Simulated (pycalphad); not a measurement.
Computed with pycalphad from the COST 507 light-alloy database (1999), at 1 atm. The data set is of 1999 and partly superseded. Amounts are mole fractions of atoms. Kinetics are ignored, which matters at the lower temperatures.

Question: Give the equilibrium state of Al-1.75Mg-1.48Cu (at.%) at 380 K.

Answer: fcc, fraction 0.941, with 0.29 Mg, <0.01 Cu at.%; SPHASE, fraction 0.059, with 25.0 Mg, 25.0 Cu at.%.

Question: Give the equilibrium state of Al-1.75Mg-1.48Cu (at.%) at 660 K.

Answer: fcc, fraction 0.970, with 1.3 Mg, 0.66 Cu at.%; SPHASE, fraction 0.018, with 25.0 Mg, 25.0 Cu at.%; ALCU_THETA, fraction 0.012, with no Mg, 32.8 Cu at.%.

Database names, with the compositions (at.%) that they take in these runs: ALCU_THETA: Al 67 Cu 33; SPHASE: Al 50 Mg 25 Cu 25. An entry "none" or "no" means that the model of the phase leaves that element out.
